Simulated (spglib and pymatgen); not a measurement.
A powder of Zn$_{3}$As$_{2}$ is tetragonal.

Simulated powder pattern, Cu Kα, λ = 1.54184 Å (kinematic, ideal powder, no thermal factors, no anomalous dispersion; the 18 strongest lines at most, above 1 %, up to 2θ = 90°):

| 2θ (°) | I/Imax (%) |
|---|---|
| 22.66 | 5.2 |
| 25.09 | 7.9 |
| 26.25 | 81 |
| 28.39 | 12 |
| 31.38 | 18 |
| 33.22 | 6.5 |
| 35.79 | 8.4 |
| 43.47 | 53 |
| 43.55 | 100 |
| 51.49 | 26 |
| 51.63 | 13 |
| 59.43 | 6.8 |
| 63.17 | 15 |
| 63.41 | 6.1 |
| 69.73 | 9.1 |
| 79.85 | 26 |
| 80.02 | 11 |
| 85.75 | 5.5 |

Question: Assign Miller indices and find the cell.

Answer: Centring P, a = b = 8.327 Å, c = 11.736 Å, α = β = γ = 90.00°. Lines: 22.66° (201), 25.09° (211), 26.25° (202), 28.39° (212), 31.38° (203), 33.22° (213), 35.79° (302), 43.47° (400), 43.55° (224), 51.49° (422), 51.63° (206), 59.43° (207), 63.17° (440), 63.41° (008), 69.73° (426), 79.85° (624), 80.02° (408), 85.75° (642). The structure behind the pattern has space group P4₂/nmc, origin choice 1 (No. 137); the lines alone need not fix it.

Coordinates from mp-15700 of the Materials Project (computed, not measured). Worked out with spglib and pymatgen to 0.01 Å.
